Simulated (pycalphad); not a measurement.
Computed with pycalphad from the COST 507 light-alloy database (1999), at 1 atm. These are 1990s assessments: newer ones move some temperatures and phases. Amounts are mole fractions of atoms.

Alloy Fe-9.48Ti (at.%). At 1352 °C the liquid holds 11.6 and the BCC_A2 solid 6.73 at.% Ti; the final invariant liquid holds 15.2 at.%.

**Question.** Use the Scheil equation x_L = x₀ f_L^(k−1) with a constant partition coefficient to estimate the liquid left at the invariant point, and compare with a stepwise Scheil-Gulliver run on the full database.

**Answer.** k = 0.58, so f_L = (15.2/9.48)^(1/(k − 1)) ≈ 0.32. The stepwise run (steps of 4 K), in which k changes along the path, leaves 0.30 at 1291 °C.

BCC_A2 is bcc.
